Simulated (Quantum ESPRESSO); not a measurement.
# A short convergence ladder for MgF2 (Cmm2, 6 atoms in the cell)

```yaml
crystal:
  lattice:
    - [4.59690, 0.00000, 0.00000]
    - [0.00000, 4.59690, 0.00000]
    - [0.00000, 0.00000, 3.03475]
  atoms:
    - { symbol: Mg, position: [0.00000, 0.00000, 0.01648] }
    - { symbol: Mg, position: [0.50000, 0.50000, 0.50000] }
    - { symbol: F, position: [0.30300, 0.30300, 0.00000] }
    - { symbol: F, position: [0.80300, 0.19700, 0.50000] }
    - { symbol: F, position: [0.19700, 0.80300, 0.50000] }
    - { symbol: F, position: [0.69700, 0.69700, 0.00000] }
```

Base method: PBE, SSSP 1.1.2 efficiency (PBE) pseudopotentials (plane waves; Quantum ESPRESSO).

Base settings: ecutwfc = 40 Ry; ecutrho = 320 Ry; occupations = smearing; smearing = fd; degauss = 0.0036749 Ry; potentials = {Mg: Mg.pbe-n-kjpaw_psl.0.3.0.UPF, F: f_pbe_v1.4.uspp.F.UPF}; K_POINTS = automatic 3 3 4 0 0 0; conv_thr = 1e-10 Ry.

**The width of Fermi-Dirac smearing**

The mesh stays at the base's, so the ladder's end is converged at best in this setting alone.

| degauss | free energy less the last step's (meV/atom) | pressure (GPa) |
|---|---|---|
| 0.073499 Ry | -10.92 | 6.67 |
| 0.036749 Ry | -0.06 | 5.95 |
| 0.0147 Ry | 0.00 | 5.94 |
| 0.0073499 Ry | 0.00 | 5.94 |
| 0.00147 Ry | 0.00 | 5.94 |

Widest degauss that holds the free energy within 5 meV/atom of the last step, with all finer ones: 0.036749 Ry; the step before is off by 11 meV/atom.

Widest degauss that holds the pressure within 0.2 GPa of the last step, with all finer ones: 0.036749 Ry; the step before is off by 0.73 GPa.

On the base run: the starting cell has typed, rounded lattice constants, without a prior relaxation at this level. Its lattice was rescaled by up to half a per cent. One atom was moved a little off its site on purpose. In the base run, with a pressure of about 6 GPa the cell is away from its equilibrium volume at this level.
